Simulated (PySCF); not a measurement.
Gas-phase reaction: 2 H₂O + 2 Cl → H₂O₂ + 2 HCl

Energies from PySCF, thermal terms from the rigid-rotor harmonic-oscillator model, ideal gas at 1 bar. 'Table' is the NASA 1993 thermochemical table (part measured, part estimated). S°(298 K) at PBE0/def2-TZVP differs from the NASA 1993 table for H₂O₂ (-8 J/mol/K); whether the harmonic model or the table's entry is off was not settled. † marks an energy on the PBE0/def2-TZVP geometry and frequencies; other levels use their own. MP2 and CCSD(T) freeze the core. 6-31G* has spherical d functions here. Open shells (unrestricted): Cl (multiplicity 2, electronic degeneracy 6); the rest are closed-shell singlets. Spin-orbit splitting is ignored; it lowers the true energy and changes the entropy of Cl. B3LYP is the form with VWN-RPA correlation. No R ln 2 is added for the mirror-image form of H₂O₂. MP2 isn't extrapolated to the basis-set limit; its ΔH°(298 K) is -63.2 kJ in def2-SVP and -79.6 kJ in def2-TZVPP. CCSD(T) isn't extrapolated to the basis-set limit; its ΔH°(298 K) is -64.6 kJ in def2-SVP and -73.2 kJ in def2-TZVPP. The harmonic model lacks anharmonicity and excited electronic states, which grow with temperature; levels with a mode under 35 cm⁻¹ are left out. Internal rotation in H₂O₂ is treated as a harmonic vibration of one conformer, which makes the entropy rough.

```
level                ΔH°(298 K), kJ  minus table  ΔG°(1200 K), kJ
-------------------  --------------  -----------  ---------------
table                         -79.9            -             45.1
B3LYP/def2-TZVP†              -83.3         -3.4             55.6
CCSD(T)/def2-TZVPP†           -73.2          6.7             65.7
HF/6-31G*                      76.7        156.6            216.9
MP2/def2-SVP†                 -63.2         16.7             75.7
PBE0/def2-QZVP†               -92.2        -12.3             46.7
PBE0/def2-TZVP                -99.9        -20.0             39.0
```
